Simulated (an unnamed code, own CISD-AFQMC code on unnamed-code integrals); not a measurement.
H2Al, SMILES `[AlH2-]` (lower singlet) (charge -1, multiplicity 1). This singlet lies 0.59 eV below the relaxed triplet at the level composite: frozen-core CCSD(T) with HF/aug-cc-pV5Z and the correlation energy extrapolated as X^-3 from aug-cc-pVQZ and aug-cc-pV5Z, plus phaseless AFQMC minus CCSD(T) in aug-cc-pVTZ // B3LYP-D3(BJ)/def2-TZVPD (unnamed code).

Z-matrix (Å, degrees):
```
Al
H 1 1.6971
H 1 1.6972 2 93.45
```
Charge -1, spin multiplicity 1.

Frozen-core correlation energies in aug-cc-pVTZ at a geometry from B3LYP-D3(BJ)/def2-TZVPD, on an HF energy of -243.03690 Ha (<S^2> = 0.00, restricted and unstable towards unrestricted orbitals). Wave-function levels are from the unnamed code, the walk from an own CISD-AFQMC code on the unnamed code integrals (time step 0.005/Ha, trial state from CCSD amplitudes, largest double 0.10).

```csv
level,correlation energy (mHa)
MP2,-99.4
CCSD,-124.3
CCSD(T),-127.9
CCSDT(Q),-128.9
```

Task: What correlation energy does phaseless AFQMC give, and where does it lie among these levels?

Result: -128.6 ± 0.1 mHa (one standard error). AFQMC minus each level: MP2 -29.2 mHa, CCSD -4.2 mHa, CCSD(T) -0.7 mHa, CCSDT(Q) +0.3 mHa.
